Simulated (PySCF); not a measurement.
Gas-phase reaction: SnH4 + 3 O2 → SnO2 + 2 H2O2

Method: PySCF energies (xtb for GFN2) plus ideal-gas RRHO corrections (1 bar). † marks an energy on the PBE0/def2-TZVP geometry and frequencies; other levels use their own. MP2 freezes the core. Open shells (unrestricted): O2 (multiplicity 3); the rest are closed-shell singlets. GFN2 has no spin-polarisation term. Sn: scalar-relativistic def2 core potential, no spin-orbit coupling. SnO2: computed as isolated molecules; such fragments, hydroxides, amides, oligomers or adducts are transient or little studied in the gas. MP2 isn't extrapolated to the basis-set limit. Warning, point group unlike the PBE0 one: H2O2 (GFN2-xTB).

```csv
level,"ΔH°(298 K), kJ"
GFN2-xTB,(withheld)
M06-2X/def2-TZVP†,-336
MP2/def2-SVP†,(withheld)
PBE/def2-TZVP†,-320
PBE0/def2-QZVP†,-291
PBE0/def2-SVP†,-156
r2SCAN/def2-TZVP†,(withheld)
LDA/def2-TZVP†,-401
ωB97M-V/def2-TZVP†,(withheld)
```

Q: Fill in the missing entries.

A: 
- GFN2-xTB, ΔH°(298 K), kJ: -1155
- MP2/def2-SVP†, ΔH°(298 K), kJ: -245
- r2SCAN/def2-TZVP†, ΔH°(298 K), kJ: -267
- ωB97M-V/def2-TZVP†, ΔH°(298 K), kJ: -300
